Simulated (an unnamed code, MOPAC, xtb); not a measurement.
Isomers of C3H8O: 1 is CC(O)C, 2 is CCCO; one conformer of each (the lowest of an xTB search), B3LYP-D3(BJ)/def2-TZVP minima.
Isomer 1 (charge 0, multiplicity 1, Z-matrix in Å and degrees):
```
C
H 1 1.0929
O 1 1.4308 2 103.86
H 3 0.9646 1 108.21 2 179.99
C 1 1.5230 2 108.99 3 118.45
H 5 1.0902 1 110.45 2 -59.67
H 5 1.0921 6 108.60 1 -122.07
H 5 1.0944 6 108.34 7 -116.75
C 1 1.5230 2 108.99 3 -118.45
H 9 1.0902 1 110.45 2 59.67
H 9 1.0921 10 108.60 1 122.07
H 9 1.0944 10 108.34 11 116.75
```
Isomer 2 (charge 0, multiplicity 1):
```xyz
12

C     -1.5198    -0.1907    -0.1136
C     -0.1523     0.0320    -0.7545
C      0.9834    -0.0643     0.2540
O      2.2709     0.0840    -0.3350
H     -1.5838    -1.1819     0.3411
H     -2.3198    -0.1121    -0.8509
H     -1.7161     0.5458     0.6692
H     -0.1243     1.0196    -1.2292
H      0.0217    -0.7014    -1.5461
H      0.8356     0.6722     1.0555
H      0.9892    -1.0521     0.7191
H      2.3151     0.9490    -0.7567
```

No zero-point or thermal terms.

The state that PM6 reach isn't checked.

Run with the unnamed code with Gaussian orbitals; MOPAC for PM6 (differences of heats of formation); xtb for the GFN methods. Each number belongs to the level named beside it.

Task: One of these levels gives 21.8 kJ/mol for the electronic energy of isomer 2 less that of isomer 1. Name it.
A. PM6
B. GFN2-xTB
C. HF/cc-pVDZ

Result: A, PM6. The others give 13.9 (GFN2-xTB), 12.5 (HF/cc-pVDZ)
